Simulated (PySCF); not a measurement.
Gas-phase reaction: 2 AlHCl₂ → AlH₂Cl + AlCl + 2 Cl

Method: PySCF energies plus ideal-gas RRHO corrections (1 bar). † marks an energy on the PBE0/def2-TZVP geometry and frequencies. MP2 and CCSD(T) freeze the core. Open shells (unrestricted): Cl (multiplicity 2); the rest are closed-shell singlets. Spin-orbit splitting is ignored; it lowers the true energy and changes the entropy of Cl. AlHCl₂, AlH₂Cl: computed as isolated molecules; such fragments, hydroxides, amides, oligomers or adducts are transient or little studied in the gas. MP2 isn't extrapolated to the basis-set limit. CCSD(T) isn't extrapolated to the basis-set limit.

MP2/def2-SVP† gives ΔH°(298 K) = 779 kJ.

Problem. What do BLYP/def2-TZVP†, ωB97X-V/def2-TZVP†, CCSD(T)/def2-SVP† give?

Solution. BLYP/def2-TZVP†: 734 kJ; ωB97X-V/def2-TZVP†: 801 kJ; CCSD(T)/def2-SVP†: 735 kJ. For scale, ΔH°(298 K) is 779 kJ at this level, 791 kJ at ωB97M-V/def2-TZVP†, and runs from 613 to 896 kJ over the 20 levels computed.
